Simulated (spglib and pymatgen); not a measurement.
Space group Pm-3m (No. 221); a = 4.1510 Å, b = 4.1510 Å, c = 4.1510 Å, α = 90.00°, β = 90.00°, γ = 90.00°

```tsv
atom	site	symmetry	x	y	z
Tm	1a	m-3m	0.0000	0.0000	0.0000
B	1b	m-3m	0.5000	0.5000	0.5000
Rh	3c	4/mm.m	0.0000	0.5000	0.5000
```

Question: What layers does a cut along (211) meet, and what is the surface unit cell?

Answer: Surface mesh 5.870 Å × 7.190 Å, angle 90.0°, area 42.21 Å². The stacking repeats (up to a lateral shift) every 1.695 Å. Layers (atoms within 0.1 Å grouped), per mesh:

```json
[
 {"layer": "1", "height (Å)": "0.00", "atoms": "Rh2", "gap to next (Å)": "0.85"},
 {"layer": "2", "height (Å)": "0.85", "atoms": "Rh B Tm", "gap to next (Å)": "0.85"}
]
```

Structure: Materials Project mp-5438, relaxed with DFT. Analysis: spglib and pymatgen, 0.01 Å.
